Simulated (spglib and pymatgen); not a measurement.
TbCdPd: one structure

The cell below is in an arbitrary setting: basis, origin, orientation and order of atoms are not standard.

```cif
data_Cd3Pd3Tb3
_chemical_formula_sum 'Cd3 Pd3 Tb3'
_space_group_name_H-M_alt 'P 1'
_space_group_IT_number 1
_cell_length_a 7.56286
_cell_length_b 7.56286
_cell_length_c 8.52559
_cell_angle_alpha 27.492
_cell_angle_beta 63.670
_cell_angle_gamma 60.000
loop_
_space_group_symop_operation_xyz
  'x, y, z'
loop_
_atom_site_label
_atom_site_type_symbol
_atom_site_fract_x
_atom_site_fract_y
_atom_site_fract_z
_atom_site_occupancy
Cd1 Cd 0.11949 0.41216 0.39088 1
Cd2 Cd 0.63281 0.15550 0.39088 1
Cd3 Cd 0.37615 0.66882 0.39088 1
Pd1 Pd 0.70948 0.74550 0.39088 1
Pd2 Pd 0.37615 0.91216 0.89088 1
Pd3 Pd 0.04281 0.07883 0.39088 1
Tb1 Tb 0.37615 0.50792 0.89088 1
Tb2 Tb 0.97191 0.31640 0.89088 1
Tb3 Tb 0.78039 0.91216 0.89088 1
```

Determine the space group and list the independent atoms.

Hexagonal, point group -6m2, Pearson symbol hP9; the primitive cell holds 9 atoms. Sites, in one of the equivalent choices of origin:

Space group P-62m (No. 189); a = 7.5629 Å, b = 7.5629 Å, c = 3.9356 Å, α = 90.00°, β = 90.00°, γ = 120.00°

| atom | site | symmetry | x | y | z |
|---|---|---|---|---|---|
| Tb | 3f | m2m | 0.0000 | 0.5958 | 0.0000 |
| Cd | 3g | m2m | 0.7433 | 0.7433 | 0.5000 |
| Pd | 2d | -6.. | 0.3333 | 0.6667 | 0.5000 |
| Pd | 1a | -62m | 0.0000 | 0.0000 | 0.0000 |

Coordinates from mp-1208303 of the Materials Project (computed, not measured). (spglib and pymatgen; tolerance 0.01 Å.)
